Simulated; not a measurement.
## Input and output of a self-consistent single point for CsVCuF6 (Imma, 18 atoms in the cell) (unnamed code)

Method: PBEsol, default PAW files made with PBE (plane waves; the unnamed code).

Input as run:

Input for the unnamed code:
```yaml
# CsVCuF6
crystal:
  lattice:
    - [-3.617215, 3.809980, 5.356325]
    - [3.617215, -3.809980, 5.356325]
    - [3.617215, 3.809980, -5.356325]
  atoms:
    - { symbol: Cs, position: [0.371560, 0.621560, 0.750000] }
    - { symbol: Cs, position: [0.628440, 0.378440, 0.250000] }
    - { symbol: V, position: [0.000000, 0.000000, 0.000000], spin: 2.0 }
    - { symbol: V, position: [0.500000, 0.000000, 0.500000], spin: 2.0 }
    - { symbol: Cu, position: [0.000000, 0.000000, 0.500000], spin: 1.0 }
    - { symbol: Cu, position: [0.000000, 0.500000, 0.000000], spin: 1.0 }
    - { symbol: F, position: [0.312320, 0.062320, 0.250000] }
    - { symbol: F, position: [0.687680, 0.937680, 0.750000] }
    - { symbol: F, position: [0.933690, 0.683690, 0.250000] }
    - { symbol: F, position: [0.066310, 0.316310, 0.750000] }
    - { symbol: F, position: [0.331720, 0.685310, 0.260570] }
    - { symbol: F, position: [0.668280, 0.314690, 0.739430] }
    - { symbol: F, position: [0.924740, 0.071150, 0.239430] }
    - { symbol: F, position: [0.075260, 0.928850, 0.760570] }
    - { symbol: F, position: [0.668280, 0.928850, 0.353590] }
    - { symbol: F, position: [0.331720, 0.071150, 0.646410] }
    - { symbol: F, position: [0.075260, 0.314690, 0.146410] }
    - { symbol: F, position: [0.924740, 0.685310, 0.853590] }
basis:
  ecutwfc: 420.0
kpoints:
  mp_grid:
    grid: [4, 4, 4]
hamiltonian:
  xc: pbesol
  pseudopotentials:
    kind: paw
magnetization:
  spin_polarized: true
scf:
  occupations:
    method: methfessel_paxton
    width: 0.136
output:
  forces: true
  eigenvalues: true
  stress: true
```

Output, abridged:

```
WARN dft: RAYON_NUM_THREADS=1 ignored (pool sized by the plan → 1); use --threads N
Pseudopotentials: kind: paw
Pseudopotential: Cs, paw, valence charge 9
Pseudopotential: V, paw, valence charge 13
Pseudopotential: Cu, paw, valence charge 19
Pseudopotential: F, paw, valence charge 7
Crystal: 18 atoms, lattice volume = 295.273 Å³
Basis set: ecut = 420 eV, 5777 PW (Γ), exchange–correlation on 108×108×108 points (8 copies of the dense FFT grid, shifted against one another)
Bands: 104, of which v1, the nominal top of the filled ones, is band 83 counted from 1 (82 counted from 0)
Symmetry: 8 space group operations
Space group: Imma (ITA 74), of the structure as read, at distance tolerance 6.7e-5 Å
Magnetic group: BNS 74.554 (UNI 652), of the structure as read, at distance tolerance 6.7e-5 Å
k-points: 18 of 64
PAW frozen core: Cs, regenerated for the run's functional, and the local potential with it
PAW frozen core: V, regenerated for the run's functional, and the local potential with it
PAW frozen core: Cu, regenerated for the run's functional, and the local potential with it
PAW frozen core: F, regenerated for the run's functional, and the local potential with it
Initial density: superposition of atomic densities (chi_scale 0.1, normalization cell, long waves kept (reshape's long-wave potential 0.05 eV rms))
Starting moments: Σ|m| = 6 μB on 4 of 18 sites
Initial wavefunctions: pseudopotential atomic-orbital guess
Eigensolver: davidson
Functional: x = pbesol(κ = 0.804, μ = 0.12345679012345678), c = pbesol(β = 0.046)
SCF iter   1: F=—  HF=-39757.081400 eV  |F-HF|=—  |Δ(HF+E_count)|=         —  Δρ=9.67e-2 (↑9.44e-2 ↓9.67e-2)  dr2=8.34e1  dr2_m=8.90e-1  M=2.000 μB ∫|m|=3.035 μB  β_m=0.30  ethr=3.10e-3  ⟨swp⟩=6.0  Hψ=14405  notcnv=0  defer=139
Mixer restart at iter 1: flushing history
all-band conjugate gradients solve this SCF's bands
preconditioner: auto → Kerker (q_TF=auto, 2.479 Å⁻¹)
spin=Collinear: Kerker preconditioning applied to the charge; magnetization (m = ρ↑ − ρ↓) channel mixes plain (no charge-response kernel on spin).
SCF iter   2: F=—  HF=-39739.510209 eV  |F-HF|=—  |Δ(HF+E_count)|=    1.76e1  Δρ=3.78e-2 (↑3.40e-2 ↓3.78e-2)  dr2=1.68e1  dr2_m=4.15e-1  M=2.143 μB ∫|m|=3.128 μB  β_m=0.37  ethr=3.10e-3  ⟨swp⟩=3.0  Hψ=8307  notcnv=0  defer=455
   [... lines left out ...]
SCF iter  26: F=—  HF=-39735.533289 eV  |F-HF|=—  |Δ(HF+E_count)|=   7.98e-8  S|Δr|=    0.00e0  Δρ=1.04e-5 (↑1.04e-5 ↓7.79e-6)  dr2=9.19e-7  dr2_m=1.77e-8  M=2.000 μB ∫|m|=5.045 μB  β_m=0.72  ethr=2.01e-9  ⟨swp⟩=2.1  Hψ=4973  notcnv=0  defer=491
SCF iter  27: F=—  HF=-39735.533289 eV  |F-HF|=—  |Δ(HF+E_count)|=   1.04e-7  S|Δr|=    0.00e0  Δρ=5.82e-6 (↑5.82e-6 ↓1.89e-6)  dr2=2.62e-7  dr2_m=2.36e-8  M=2.000 μB ∫|m|=5.045 μB  β_m=0.78  ethr=5.54e-10  ⟨swp⟩=2.0  Hψ=5347  notcnv=0  defer=491
SCF iter  28: F=—  HF=-39735.533289 eV  |F-HF|=—  |Δ(HF+E_count)|=   6.97e-8  S|Δr|=    0.00e0  Δρ=2.07e-5 (↑2.07e-5 ↓1.99e-6)  dr2=1.72e-6  dr2_m=2.49e-7  M=2.000 μB ∫|m|=5.046 μB  β_m=0.89  ethr=1.58e-10  ⟨swp⟩=2.1  Hψ=4372  notcnv=0  defer=491  recentre
SCF iter  29: F=-39735.533289 eV  HF=-39735.533289 eV  |F-HF|=4.87e-8  |Δ(HF+E_count)|=   3.65e-8  S|Δr|=    0.00e0  Δρ=3.89e-6 (↑3.89e-6 ↓1.50e-6)  dr2=7.66e-8  dr2_m=7.66e-9  M=2.000 μB ∫|m|=5.045 μB  ethr=6.02e-11  ⟨swp⟩=10.2  Hψ=17633  notcnv=0
SCF 1 converged in 29 iterations: F = -39735.533289 eV  dr2 = 7.66e-8
WARN: the starting moments were not kept: 2 of 4 ended reversed and 2 kept their direction, counting a site from 0.1 μB …
Stability not checked (fill_not_monotonic)
SCF converged after 29 iterations
Magnetization: 2.0000 μB (84.0000 up, 82.0000 down)
Absolute magnetization: 5.0514 μB (∫|ρ↑−ρ↓|, with the PAW one-centre terms)
Spin contamination: 1.3021 ħ² per cell (⟨S²⟩ above its minimum at these occupations)
Per-site moments (μB) at R_I (Å): [(-0.0003102495776536009, 1.30705536276961), (-0.0003102495776537009, 1.30705536276961), (1.3251870437757376, 0.8014773262121091), (1.3251870437757363, 0.8014773262121091), (-0.5500405223204575, 0.8015318146281063), [...]
Free energy (F): -39735.533289 eV
Harris-Foulkes:  -39735.533289 eV  (|F-HF|=4.87e-8)
Internal energy: -39735.526637 eV  (E = F + TS)
E sigma→0 (E₀):  -39735.531626 eV
Entropy (-TS):   -0.006653 eV (-0.370 meV/atom)
Fermi energy:    5.303718 eV
--- Per-component energies (eV) ---
  E_band       = -2247.726850
  E_kinetic    = 3999.953694
  E_local      = -27121.043367  (includes V_loc(G=0)·N_el)
  E_nonlocal   = 1660.188373
  E_hartree    = 11681.090026
  E_xc         = -1712.323966
  E_vxc        = -2011.335715  (∫ρ·V_xc dr)
  E_paw        = -17722.751818  (= ΣΔE_a)
  E_vpaw       = -2137.673642  (= ΣTr[D̂ρ^β])
   [... lines left out ...]
--- Stress (GPa, compression-positive) ---
       -5.614246      -0.000000       0.000000
       -0.000000      -3.830435      -0.000000
        0.000000      -0.000000      -5.346933
  P = ⅓ Tr σ = -4.9305 GPa (-49.305 kbar)
  The stress holds the Pulay correction. Without it, at fixed plane waves, as pw.x and ABINIT print it: P = -5.4844 GPa
--- Band table (eV; the first three rows and the last of 36) ---
  k-point 0 ↑: bands = ["-105.6838", "-105.6838", "-63.4181", "-63.4172", "-63.1654", "-63.1653", "-63.1477", "-63.1476", "-60.5400", "-60.5391", "-34.5887", "-34.5876", "-34.5155", "-34.5140", "-34.3589", "-34.3202", "-18.7214", "-18.4001", [...]
  k-point 1 ↑: bands = ["-105.6838", "-105.6838", "-63.4180", "-63.4173", "-63.1654", "-63.1654", "-63.1476", "-63.1476", "-60.5399", "-60.5393", "-34.5886", "-34.5877", "-34.5153", "-34.5142", "-34.3532", "-34.3259", "-18.6761", "-18.4510", [...]
  k-point 2 ↑: bands = ["-105.6838", "-105.6838", "-63.4177", "-63.4177", "-63.1654", "-63.1654", "-63.1476", "-63.1476", "-60.5396", "-60.5396", "-34.5881", "-34.5881", "-34.5148", "-34.5148", "-34.3396", "-34.3396", "-18.5659", "-18.5659", [...]
  k-point 17 ↓: bands = ["-106.3865", "-106.3865", "-64.3889", "-64.3880", "-63.7026", "-63.7025", "-63.6912", "-63.6912", "-58.8536", "-58.8527", "-33.1910", "-33.1896", "-32.9849", "-32.9831", "-32.3377", "-32.2861", "-18.6842", "-18.3640", [...]
```

The run converged in 29 iterations.

The starting cell comes from a database of computed structures (which also holds hypothetical and non-ambient phases and stackings), without a prior relaxation at this level. The magnetic order is the one reached from the typed start; others were not searched systematically. The program warned that a starting moment was not kept. With a pressure of about -5 GPa the cell is away from its equilibrium volume at this level. Forces in this geometry exceed 1 eV/Å. The unnamed code's pressure includes its estimate of the finite-basis (Pulay) stress. Without the estimate this run gives -5.48 GPa.

Cost on one core of a shared machine: roughly 3 min.
